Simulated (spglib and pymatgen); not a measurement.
**Mn(PtO2)3 in Cmmm**

Space group Cmmm (No. 65); a = 7.143 Å, b = 10.040 Å, c = 3.197 Å, α = 90.00°, β = 90.00°, γ = 90.00°

```tsv
atom	site	symmetry	x	y	z
Mn	2b	mmm	0.0000	0.5000	0.0000
Pt	2a	mmm	0.0000	0.0000	0.0000
Pt	4f	..2/m	0.2500	0.2500	0.5000
O	8p	..m	0.2114	0.1277	0.0000
O	4j	m2m	0.5000	0.1514	0.5000
```

The cell is strained by -3 % along [001]; perpendicular directions and fractional coordinates are kept.

Task: What space group results, and how do the sites split?

Result: Orthorhombic, point group mmm (order 8, from 8), Pearson symbol oS20. (No energy is implied.) Sites in one of the equivalent settings:

Space group Cmmm (No. 65); a = 7.143 Å, b = 10.040 Å, c = 3.101 Å, α = β = γ = 90.00°

```
atom  site  symmetry       x       y       z
----  ----  --------  ------  ------  ------
Mn      2b       mmm  0.0000  0.5000  0.0000
Pt      2a       mmm  0.0000  0.0000  0.0000
Pt      4f     ..2/m  0.2500  0.2500  0.5000
O       8p       ..m  0.2114  0.1277  0.0000
O       4j       m2m  0.5000  0.1514  0.5000
```

Structure: Materials Project mp-18971, relaxed with DFT. (spglib and pymatgen; tolerance 0.01 Å.)
